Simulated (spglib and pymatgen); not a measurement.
LaAuO2 in R-3m

Space group R-3m, hexagonal axes (No. 166); a = 3.8800 Å, b = 3.8800 Å, c = 17.8178 Å, α = 90.00°, β = 90.00°, γ = 120.00°

```tsv
atom	site	symmetry	x	y	z
La	3a	-3m	0.0000	0.0000	0.0000
Au	3b	-3m	0.0000	0.0000	0.5000
O	6c	3m	0.0000	0.0000	0.3875
```

Do the factor-group analysis of the Γ-point phonons.

Point group -3m, 4 atoms in the primitive cell, 12 modes. Γ = A1g + Eg + 3A2u + 3Eu. Acoustic: A2u + Eu. IR active: 2A2u + 2Eu. Raman active: A1g + Eg. Silent: none. (Labels as in phonopy's character tables, standard setting.)

Which tensor components does the point group allow?


| Item | Value |
|---|---|
| Point group | -3m |
| Centre of inversion | yes |
| Chiral (Sohncke) group | no |
| Spontaneous polarisation | forbidden |
| Dielectric tensor | 2 independent; non-zero ε11, ε22, ε33 |
| Piezoelectric tensor | all zero |
| Elastic tensor | 6 independent; non-zero C11, C12, C13, C14, C22, C23, C24, C33, C44, C55, C56, C66 |

(Cartesian frame: a along x, b in the xy plane; Voigt indices.)

Structure: Materials Project mp-996952, relaxed with DFT. Analysis: spglib and pymatgen, 0.01 Å.
